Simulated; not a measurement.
Worked example: self-consistent single point of PbO (P4mm, 4 atoms in the cell) in the unnamed code.

Computed with PBE, PAW files (plane waves; the unnamed code).

```xyz
4
Lattice="3.9919 0.0000 0.0000 0.0000 3.9919 0.0000 0.0000 0.0000 5.0351" Properties=species:S:1:pos:R:3 pbc="T T T"
Pb     1.9960     0.0000     3.9018
Pb     0.0000     1.9960     1.1832
O      1.9960     1.9960     0.0000
O      0.0000     0.0000     0.0000
```

Reference input (self-consistent single point, DFT, PBE, plane waves, PAW files): basis.ecutwfc = 420 eV; kpoints.mp_grid.grid = 6 6 5; hamiltonian.xc = pbe; hamiltonian.pseudopotentials = {kind: paw} (the program's default PAW files); scf.occupations.method = fermi_dirac; scf.occupations.width = 0.02 eV. This run's input differs from it in these lines:

Input for the unnamed code:
```diff
@@ -14,3 +14,3 @@
 kpoints:
-  mp_grid: { grid: [6, 6, 5] }
+  mp_grid: { grid: [10, 10, 8], shift: [0.5, 0.5, 0.5] }
 hamiltonian:
```

The program printed (abridged):

```
SCF iter   1: F=—  HF=-24952.301698 eV  |F-HF|=—  |Δ(HF+E_count)|=         —  Δρ=4.64e-2  dr2=2.01e0  ethr=3.10e-3  ⟨swp⟩=6.1  Hψ=6537  notcnv=0
all-band conjugate gradients solve this SCF's bands
preconditioner: auto → Resta (q_TF=auto, 2.429 Å⁻¹)
SCF iter   2: F=—  HF=-24951.924632 eV  |F-HF|=—  |Δ(HF+E_count)|=   3.77e-1  Δρ=2.16e-2  dr2=4.32e-1  ethr=3.10e-3  ⟨swp⟩=3.0  Hψ=3353  notcnv=0
   [... lines left out ...]
SCF iter   5: F=—  HF=-24951.879253 eV  |F-HF|=—  |Δ(HF+E_count)|=   1.30e-3  Δρ=4.17e-4  dr2=1.70e-4  ethr=3.56e-6  ⟨swp⟩=2.0  Hψ=2184  notcnv=0
SCF iter   6: F=—  HF=-24951.879577 eV  |F-HF|=—  |Δ(HF+E_count)|=   3.24e-4  Δρ=7.38e-5  dr2=4.64e-6  ethr=4.25e-7  ⟨swp⟩=2.6  Hψ=2836  notcnv=0
SCF iter   7: F=—  HF=-24951.879557 eV  |F-HF|=—  |Δ(HF+E_count)|=   1.94e-5  Δρ=1.93e-5  dr2=3.48e-7  ethr=1.16e-8  ⟨swp⟩=2.1  Hψ=2610  notcnv=0
SCF iter   8: F=-24951.879558 eV  HF=-24951.879558 eV  |F-HF|=3.85e-8  |Δ(HF+E_count)|=   7.21e-7  Δρ=5.87e-6  dr2=3.03e-8  ethr=2.50e-10  ⟨swp⟩=7.8  Hψ=7303  notcnv=0
SCF 1 converged in 8 iterations: F = -24951.879558 eV  dr2 = 3.03e-8
Free energy (F): -24951.879558 eV
Internal energy: -24951.879558 eV  (E = F + TS)
E sigma→0 (E₀):  -24951.879558 eV
Fermi energy:    9.339883 eV
--- Forces (eV/Å), atoms counted from 1 ---
  atom   1  Pb     0.00000000     0.00000000    -0.95036491
  atom   2  Pb    -0.00000000     0.00000000     0.51361340
  atom   3  O     -0.00000000     0.00000000     0.21837246
  atom   4  O      0.00000000     0.00000000     0.21837246
--- Stress (GPa, compression-positive) ---
        5.364715       0.000000       0.000000
        0.000000       5.364715       0.000000
        0.000000       0.000000       5.009354
  P = ⅓ Tr σ = 5.2463 GPa (52.463 kbar)
  The stress holds the Pulay correction. Without it, at fixed plane waves, as pw.x and ABINIT print it: P = 5.0541 GPa
```

The run converged in 8 iterations. Against the reference run the free energy hardly moves (within 1 meV/atom), the pressure stays at 5.25 GPa, the largest force stays at 0.950 eV/Å and the gap on the mesh goes from 1.395 to 1.584 eV.

The starting cell has typed, rounded lattice constants, without a prior relaxation at this level. Its lattice was rescaled by up to half a per cent. One atom was moved a little off its site on purpose. Spin-orbit coupling is off. The unnamed code's pressure includes its estimate of the finite-basis (Pulay) stress. Another mesh or the band path of this cell gives a smaller gap, so this value is not converged in the mesh.
